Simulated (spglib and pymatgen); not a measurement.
Space group P6₃/mmc (No. 194); a = 8.5242 Å, b = 8.5242 Å, c = 8.3306 Å, α = 90.00°, β = 90.00°, γ = 120.00°

| atom | site | symmetry | x | y | z |
|---|---|---|---|---|---|
| Tm | 2b | -6m2 | 0.0000 | 0.0000 | 0.2500 |
| Tm | 2d | -6m2 | 0.6667 | 0.3333 | 0.2500 |
| Ga | 4f | 3m. | 0.3333 | 0.6667 | 0.0985 |
| Fe | 6g | .2/m. | 0.5000 | 0.5000 | 0.5000 |
| Fe | 12j | m.. | 0.0306 | 0.3606 | 0.2500 |
| Fe | 12k | .m. | 0.3300 | 0.1650 | 0.0117 |

Primitive lattice vectors (Å):
```
 8.5242   0.0000   0.0000
-4.2621   7.3822   0.0000
 0.0000   0.0000   8.3306
```

### Question
Compute the reciprocal basis b1, b2, b3 (a_i·b_j = 2π δ_ij).

### Answer
rows in 1/Å:
```
0.7371  0.4256  0.0000
0.0000  0.8511  0.0000
0.0000  0.0000  0.7542
```

Zone volume 0.4732 Å⁻³.

### Question
Reduce the Γ-centred 6×6×6 Monkhorst–Pack mesh by symmetry and time reversal: how many points are left?

### Answer
28 of 216.

### Question
Which high-symmetry points and path would a band plot use?

### Answer
This is not unique; one that fits is the path of Hinuma et al. (seekpath, lattice type hP2): Γ–M, M–K, K–Γ, Γ–A, A–L, L–H, H–A, L–M, H–K.

```json
[
 {"point": "Γ", "k1": "0.0000", "k2": "0.0000", "k3": "0.0000"},
 {"point": "M", "k1": "0.5000", "k2": "0.0000", "k3": "0.0000"},
 {"point": "K", "k1": "0.3333", "k2": "0.3333", "k3": "0.0000"},
 {"point": "A", "k1": "0.0000", "k2": "0.0000", "k3": "0.5000"},
 {"point": "L", "k1": "0.5000", "k2": "0.0000", "k3": "0.5000"},
 {"point": "H", "k1": "0.3333", "k2": "0.3333", "k3": "0.5000"}
]
```

The structure is the DFT-relaxed one (GGA, GGA+U or r2SCAN) of Materials Project entry mp-1203778. (spglib and pymatgen; tolerance 0.01 Å.)
